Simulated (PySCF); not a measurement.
Gas-phase reaction: GeCl₄ + 2 H → GeH₂ + 4 Cl

Computed with PySCF and rigid-rotor harmonic-oscillator thermochemistry at 1 bar. † marks an energy on the PBE0/def2-TZVP geometry and frequencies; other levels use their own. CCSD(T) freezes the core. Open shells (unrestricted): H (multiplicity 2), Cl (multiplicity 2); the rest are closed-shell singlets. Spin-orbit splitting is ignored; it lowers the true energy and changes the entropy of Cl. B3LYP is the form with VWN-RPA correlation. Ge: all electrons, no relativistic terms. GeH₂: computed as isolated molecules; such fragments, hydroxides, amides, oligomers or adducts are transient or little studied in the gas. CCSD(T) isn't extrapolated to the basis-set limit.

B3LYP/def2-TZVP† gives ΔH°(298 K) = 730 kJ.

### Question
What do CCSD(T)/def2-TZVPP†, ωB97M-V/def2-TZVP†, PBE0/def2-TZVP give?

### Answer
CCSD(T)/def2-TZVPP†: 785 kJ; ωB97M-V/def2-TZVP†: 827 kJ; PBE0/def2-TZVP: 833 kJ. For scale, ΔH°(298 K) is 730 kJ at this level, 827 kJ at ωB97M-V/def2-TZVP†, and runs from 531 to 1003 kJ over the 20 levels computed.
